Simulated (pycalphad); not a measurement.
All values are pycalphad results on the COST 507 light-alloy database (1999) (1 atm), not direct measurements. The data set is of 1999 and partly superseded. Phase fractions are per mole of atoms.

Give the equilibrium state of Sn-2.3Zn (at.%) at 350 K.


```
T = 350.00 K, P = 101325 Pa, N = 1 mol of atoms
G = -17959 J/mol, H = 1442 J/mol, S = 55.43 J/(mol K)  (SER reference)
chemical potentials (J/mol): Sn -18036, Zn -14680
phase             fraction      x(Sn)      x(Zn)
BCT_A5              0.9794     0.9975     0.0025
HCP_ZN              0.0206   1.73e-05     1.0000
```

Give the equilibrium state of Sn-2.3Zn (at.%) at 480 K.

BCT_A5, fraction 0.801, with 0.44 Zn at.%; LIQUID, fraction 0.199, with 9.8 Zn at.%.

HCP_ZN is hcp (Zn); BCT_A5 is bct (Sn).
